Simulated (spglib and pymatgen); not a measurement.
```cif
data_Ba4Mg4O24Sr4W4
_chemical_formula_sum 'Ba4 Sr4 Mg4 W4 O24'
_space_group_name_H-M_alt 'F-43m'
_space_group_IT_number 216
_space_group_name_Hall 'F -4 2 3'
_cell_length_a 8.13602
_cell_length_b 8.13602
_cell_length_c 8.13602
_cell_angle_alpha 90.000
_cell_angle_beta 90.000
_cell_angle_gamma 90.000
loop_
_atom_site_label
_atom_site_type_symbol
_atom_site_symmetry_multiplicity
_atom_site_Wyckoff_symbol
_atom_site_fract_x
_atom_site_fract_y
_atom_site_fract_z
_atom_site_occupancy
Ba1 Ba 4 c 0.25000 0.25000 0.25000 1
Sr1 Sr 4 d 0.75000 0.75000 0.75000 1
Mg1 Mg 4 b 0.50000 0.50000 0.50000 1
W1 W 4 a 0.00000 0.00000 0.00000 1
O1 O 24 f 0.00000 0.00000 0.24085 1
```

### Question
With the formal charges Ba +2, Sr +2, Mg +2, W +6, O -2, give the electrostatic site potentials and the Ewald energy per formula unit.

### Answer
Ewald energy -385.10 eV per BaSrMgWO6 (-37156 kJ/mol). Potentials: Ba (4c) -19.05 V, Sr (4d) -19.05 V, Mg (4b) -29.15 V, W (4a) -58.72 V, O (24f) 23.61 V (zero of potential: the cell average). This is the point-charge term alone, without repulsion, polarisation or covalency.

The structure is the DFT-relaxed one (GGA, GGA+U or r2SCAN) of Materials Project entry mp-1227368. By spglib and pymatgen, symprec 0.01 Å.
